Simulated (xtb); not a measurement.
xtb job for C₃H₃BO₃, SMILES C=C1OB(O)C1=O, GFN2-xTB. 

```
$ xtb mol.xyz --gfn 2 --ohess tight --chrg 0 --uhf 0 --json
$ cat mol.xyz
10

C     -2.03660000    -0.37960000    -0.08500000
C     -0.77140000    -0.25130000     0.07970000
O      0.23920000    -1.05300000     0.67330000
B      1.34520000    -0.13850000     0.49600000
O      2.79500000    -0.12840000     0.42570000
C      0.25550000     0.76000000    -0.08380000
O      0.28730000     1.92820000    -0.53840000
H     -2.58790000     0.53130000    -0.55500000
H     -2.64290000    -1.30540000     0.12940000
H      3.07250000    -0.01890000    -0.51950000
```

Output:

```
[...]

    * Orbital Energies and Occupations

         #    Occupation            Energy/Eh            Energy/eV
      -------------------------------------------------------------
         1        2.0000           -0.7277024             -19.8018
       ...           ...                  ...                  ...
         6        2.0000           -0.6261211             -17.0376
         7        2.0000           -0.5801527             -15.7868
         8        2.0000           -0.5754536             -15.6589
         9        2.0000           -0.5680137             -15.4564
        10        2.0000           -0.5621822             -15.2978
        11        2.0000           -0.5401289             -14.6977
        12        2.0000           -0.5325746             -14.4921
        13        2.0000           -0.5145446             -14.0015
        14        2.0000           -0.5096938             -13.8695
        15        2.0000           -0.4894667             -13.3191
        16        2.0000           -0.4580438             -12.4640
        17        2.0000           -0.4208482             -11.4519
        18        2.0000           -0.3912990             -10.6478 (HOMO)
        19                         -0.3060728              -8.3287 (LUMO)
        20                         -0.2230302              -6.0690
        21                         -0.1273825              -3.4663
        22                          0.0013653               0.0372
        23                          0.0489586               1.3322
        24                          0.0768585               2.0914
        25                          0.0910667               2.4781
        26                          0.1838420               5.0026
        27                          0.3144340               8.5562
        28                          0.3759374              10.2298
        29                          0.4870859              13.2543
       ...                                ...                  ...
        31                          0.8259483              22.4752
      -------------------------------------------------------------
                  HL-Gap            0.0852262 Eh            2.3191 eV
             Fermi-level           -0.3486859 Eh           -9.4882 eV

     #   Z          covCN         q      C6AA      α(0)
     1   6 C        2.834    -0.100    30.514     9.052
     2   6 C        3.236     0.101    24.949     8.104
     3   8 O        1.674    -0.328    19.499     5.961
     4   5 B        2.892     0.434    15.242     6.516
     5   8 O        1.594    -0.406    21.001     6.184
     6   6 C        2.760     0.127    25.205     8.222
     7   8 O        0.856    -0.314    20.028     6.000
     8   1 H        0.926     0.078     1.997     2.210
     9   1 H        0.926     0.077     2.014     2.219
    10   1 H        0.806     0.331     0.635     1.252

 Mol. C6AA /au·bohr⁶  :       1324.514033
 Mol. C8AA /au·bohr⁸  :      32623.528615
 Mol. α(0) /au        :         55.720203


Wiberg/Mayer (AO) data.
largest (>0.10) Wiberg bond orders for each atom

 ---------------------------------------------------------------------------
     #   Z sym  total        # sym  WBO       # sym  WBO       # sym  WBO
 ---------------------------------------------------------------------------
     1   6 C    3.985 --     2 C    1.843     8 H    0.968     9 H    0.966
     2   6 C    3.921 --     1 C    1.843     3 O    0.991     6 C    0.987
     3   8 O    2.314 --     4 B    1.098     2 C    0.991
     4   5 B    3.375 --     5 O    1.286     3 O    1.098     6 C    0.873
     5   8 O    2.266 --     4 B    1.286    10 H    0.869
     6   6 C    3.859 --     7 O    1.900     2 C    0.987     4 B    0.873
     7   8 O    2.126 --     6 C    1.900
     8   1 H    0.994 --     1 C    0.968
     9   1 H    0.994 --     1 C    0.966
    10   1 H    0.890 --     5 O    0.869
 ---------------------------------------------------------------------------

Topologies differ in total number of bonds
Writing topology from bond orders to xtbtopo.mol

molecular dipole:
                 x           y           z       tot (Debye)
 q only:        0.439      -0.080       0.056
   full:        0.472      -0.133       0.077       1.262
molecular quadrupole (traceless):
                xx          xy          yy          xz          yz          zz
 q only:       10.754       3.886      -8.857      -0.731       3.182      -1.897
  q+dip:       12.079       5.038      -9.926      -1.063       3.608      -2.153
   full:       11.093       5.000     -10.772      -1.240       4.724      -0.321

           -------------------------------------------------
          |                Geometry Summary                 |
           -------------------------------------------------

      molecular mass/u    :       97.8652728
   center of mass at/Å    :        0.3128545       0.0824660      -0.0107467
  moments of inertia/u·Å² :        0.1133363E+03   0.2037188E+03   0.3170550E+03
rotational constants/cm⁻¹ :        0.1487399E+00   0.8274954E-01   0.5316943E-01

 * 8 selected distances

     #   Z          #   Z                                           value/Å
     1   6 C        2   6 C                                       1.3214172
     2   6 C        3   8 O                                       1.4004403 (max)
     3   8 O        4   5 B                                       1.3927975
     4   5 B        5   8 O                                       1.3229565
     6   6 C        7   8 O                                       1.2049651
     1   6 C        8   1 H                                       1.0747259
     1   6 C        9   1 H                                       1.0759335
     5   8 O       10   1 H                                       0.9565295 (min)

 * 5 distinct bonds (by element types)

   Z      Z             #   av. dist./Å        max./Å        min./Å
   1 H    6 C           2     1.0753297     1.0759335     1.0747259
   6 C    6 C           1     1.3214172     1.3214172     1.3214172
   1 H    8 O           1     0.9565295     0.9565295     0.9565295
   5 B    8 O           2     1.3578770     1.3927975     1.3229565
   6 C    8 O           2     1.3027027     1.4004403     1.2049651

           -------------------------------------------------
          |               Frequency Printout                |
           -------------------------------------------------
 projected vibrational frequencies (cm⁻¹)
eigval :       -0.00    -0.00     0.00     0.00     0.00     0.00
eigval :       90.79   222.33   242.16   253.02   383.47   537.70
eigval :      556.63   575.48   696.73   712.60   717.35   854.94
eigval :      874.91   887.68   922.35  1097.36  1171.03  1353.50
eigval :     1414.26  1714.66  1817.31  3112.84  3156.52  3625.28
 reduced masses (amu)
   1: 13.23   2: 12.50   3: 13.76   4: 14.32   5: 12.70   6: 14.65   7: 13.04   8: 12.39
   9: 11.01  10: 13.02  11: 11.03  12: 11.41  13:  2.54  14: 13.13  15:  6.76  16: 13.15
  17:  7.68  18: 10.81  19:  3.61  20:  7.36  21:  8.77  22: 10.92  23: 11.25  24:  2.65
  25: 11.33  26: 11.71  27: 13.36  28:  1.54  29:  2.08  30:  1.88
 IR intensities (km·mol⁻¹)
   1:  0.10   2:  0.28   3:  0.02   4:  0.07   5:  0.07   6:  0.04   7:  8.66   8: 33.72
   9:  4.03  10: 12.00  11: 15.75  12:  2.72  13:123.29  14:  2.17  15: 26.69  16: 21.13
  17: 18.19  18: 63.29  19: 33.39  20:206.32  21:139.30  22:173.86  23:213.24  24: 21.14
  25:502.35  26: 61.21  27:251.10  28:  2.09  29:  6.53  30: 61.09
 Raman intensities (Ä⁴*amu⁻¹)
   1:  0.00   2:  0.00   3:  0.00   4:  0.00   5:  0.00   6:  0.00   7:  0.00   8:  0.00
   9:  0.00  10:  0.00  11:  0.00  12:  0.00  13:  0.00  14:  0.00  15:  0.00  16:  0.00
  17:  0.00  18:  0.00  19:  0.00  20:  0.00  21:  0.00  22:  0.00  23:  0.00  24:  0.00
  25:  0.00  26:  0.00  27:  0.00  28:  0.00  29:  0.00  30:  0.00
 output can be read by thermo (or use thermo option).
 writing <g98.out> molden fake output.
 recommended (thermochemical) frequency scaling factor: 1.0
           -------------------------------------------------
          |             Thermodynamic Functions             |
Molecule has the following symmetry elements: (sigma)
It seems to be the Cs point group
           -------------------------------------------------

cs  symmetry found (for desy threshold:  0.10E+00) used in thermo

          ...................................................
          :                      SETUP                      :
          :.................................................:
          :  # frequencies                          24      :
          :  # imaginary freq.                       0      :
          :  linear?                             false      :
          :  only rotor calc.                    false      :
          :  symmetry                               cs      :
          :  rotational number                       1      :
          :  scaling factor                  1.0000000      :
          :  rotor cutoff                   50.0000000 cm⁻¹ :
          :  imag. cutoff                  -20.0000000 cm⁻¹ :
          :.................................................:

    mode    ω/cm⁻¹     T·S(HO)/kcal·mol⁻¹    T·S(FR)/kcal·mol⁻¹   T·S(vib)
   ------------------------------------------------------------------------
       1     90.79    -1.08617 ( 91.58%)    -0.87958 (  8.42%)    -1.06876
       2    222.33    -0.57841 ( 99.74%)    -0.61441 (  0.26%)    -0.57850
       3    242.16    -0.53277 ( 99.82%)    -0.58911 (  0.18%)    -0.53288
       4    253.02    -0.50968 ( 99.85%)    -0.57612 (  0.15%)    -0.50978
   ------------------------------------------------------------------------

   temp. (K)  partition function   enthalpy   heat capacity  entropy
                                   cal/mol     cal/K/mol   cal/K/mol   J/K/mol
 298.15  VIB   15.3                 2360.778     17.407     13.282
         ROT  0.207E+06              888.752      2.981     27.303
         INT  0.316E+07             3249.530     20.388     40.585
         TR   0.937E+27             1481.254      4.968     39.636
         TOT                        4730.7839    25.3558    80.2208   335.6439

       T/K    H(0)-H(T)+PV         H(T)/Eh          T*S/Eh         G(T)/Eh
   ------------------------------------------------------------------------
    298.15    0.753898E-02    0.690288E-01    0.381155E-01    0.309133E-01
   ------------------------------------------------------------------------

         :::::::::::::::::::::::::::::::::::::::::::::::::::::
         ::                  THERMODYNAMIC                  ::
         :::::::::::::::::::::::::::::::::::::::::::::::::::::
         :: total free energy         -21.344680022540 Eh   ::
         ::.................................................::
         :: total energy              -21.375593296773 Eh   ::
         :: zero point energy           0.061489793932 Eh   ::
         :: G(RRHO) w/o ZPVE           -0.030576519699 Eh   ::
         :: G(RRHO) contrib.            0.030913274233 Eh   ::
         :::::::::::::::::::::::::::::::::::::::::::::::::::::

optimized geometry written to: xtbopt.xyz


           -------------------------------------------------
          | TOTAL ENERGY              -21.375593296773 Eh   |
          | TOTAL ENTHALPY            -21.306564518774 Eh   |
          | TOTAL FREE ENERGY         -21.344680022540 Eh   |
          | GRADIENT NORM               0.000301583456 Eh/α |
          | HOMO-LUMO GAP               2.319122261873 eV   |
           -------------------------------------------------

------------------------------------------------------------------------
------------------------------------------------------------------------
 total:
 SCF:
 ANC optimizer:
 analytical hessian:
Note: The following floating-point exceptions are signalling: IEEE_UNDERFLOW_FLAG IEEE_DENORMAL
normal termination of xtb
```

The run converged.
